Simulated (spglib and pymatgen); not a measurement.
Space group C2/m (No. 12); a = 23.624 Å, b = 3.915 Å, c = 7.528 Å, α = γ = 90.00°, β = 93.42°

| atom | site | symmetry | x | y | z |
|---|---|---|---|---|---|
| Tl | 4i | m | 0.3387 | 0.0000 | 0.2140 |
| Tl | 4i | m | 0.0079 | 0.5000 | 0.2526 |
| Sn | 4i | m | 0.1482 | 0.0000 | 0.2794 |
| S | 4i | m | 0.0872 | 0.0000 | 0.0140 |
| S | 4i | m | 0.0897 | 0.0000 | 0.5272 |
| S | 4i | m | 0.2137 | 0.5000 | 0.2856 |

Task: Expand the sites to the full conventional cell.

Result: 24 atoms, in fractional coordinates:

```csv
atom,x,y,z
Tl,0.1613,0.5000,0.7860
Tl,0.3387,0.0000,0.2140
Tl,0.6613,0.0000,0.7860
Tl,0.8387,0.5000,0.2140
Tl,0.0079,0.5000,0.2526
Tl,0.4921,0.0000,0.7474
Tl,0.5079,0.0000,0.2526
Tl,0.9921,0.5000,0.7474
Sn,0.1482,0.0000,0.2794
Sn,0.3518,0.5000,0.7206
Sn,0.6482,0.5000,0.2794
Sn,0.8518,0.0000,0.7206
S,0.0872,0.0000,0.0140
S,0.4128,0.5000,0.9860
S,0.5872,0.5000,0.0140
S,0.9128,0.0000,0.9860
S,0.0897,0.0000,0.5272
S,0.4103,0.5000,0.4728
S,0.5897,0.5000,0.5272
S,0.9103,0.0000,0.4728
S,0.2137,0.5000,0.2856
S,0.2863,0.0000,0.7144
S,0.7137,0.0000,0.2856
S,0.7863,0.5000,0.7144
```

Structure: Materials Project mp-542623, relaxed with DFT. (spglib and pymatgen; tolerance 0.01 Å.)
